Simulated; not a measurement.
Dissociation curve of PH, triplet.

- CASSCF(6,5)/def2-TZVP

The active space was taken from AVAS on the full valence shells. The lowest solution found at each distance is kept, so the active orbitals can change their character along the curve. Natural occupation numbers of the active orbitals:

```json
[
 {"R / Å": "1.08", "occupations": "2.00 1.97 1.00 1.00 0.03"},
 {"R / Å": "1.14", "occupations": "2.00 1.97 1.00 1.00 0.03"},
 {"R / Å": "1.22", "occupations": "2.00 1.97 1.00 1.00 0.03"},
 {"R / Å": "1.26", "occupations": "1.99 1.97 1.00 1.00 0.03"},
 {"R / Å": "1.32", "occupations": "1.99 1.97 1.00 1.00 0.03"},
 {"R / Å": "1.37", "occupations": "1.99 1.98 1.00 1.00 0.03"},
 {"R / Å": "1.43", "occupations": "1.99 1.98 1.00 1.00 0.03"},
 {"R / Å": "1.47", "occupations": "1.99 1.97 1.00 1.00 0.04"},
 {"R / Å": "1.52", "occupations": "1.99 1.97 1.00 1.00 0.04"},
 {"R / Å": "1.55", "occupations": "1.99 1.96 1.00 1.00 0.04"},
 {"R / Å": "1.67", "occupations": "2.00 1.95 1.00 1.00 0.06"},
 {"R / Å": "1.74", "occupations": "2.00 1.93 1.00 1.00 0.07"},
 {"R / Å": "1.91", "occupations": "2.00 1.89 1.00 1.00 0.11"},
 {"R / Å": "2.15", "occupations": "2.00 1.80 1.00 1.00 0.20"},
 {"R / Å": "2.36", "occupations": "2.00 1.69 1.00 1.00 0.31"},
 {"R / Å": "2.58", "occupations": "2.00 1.54 1.00 1.00 0.46"},
 {"R / Å": "2.85", "occupations": "2.00 1.38 1.00 1.00 0.62"},
 {"R / Å": "3.10", "occupations": "2.00 1.26 1.00 1.00 0.74"},
 {"R / Å": "3.51", "occupations": "2.00 1.14 1.00 1.00 0.86"},
 {"R / Å": "3.91", "occupations": "2.00 1.08 1.00 1.00 0.92"},
 {"R / Å": "4.29", "occupations": "2.00 1.05 1.00 1.00 0.95"},
 {"R / Å": "5.05", "occupations": "2.00 1.02 1.00 1.00 0.98"},
 {"R / Å": "5.61", "occupations": "2.00 1.01 1.00 1.00 0.99"}
]
```
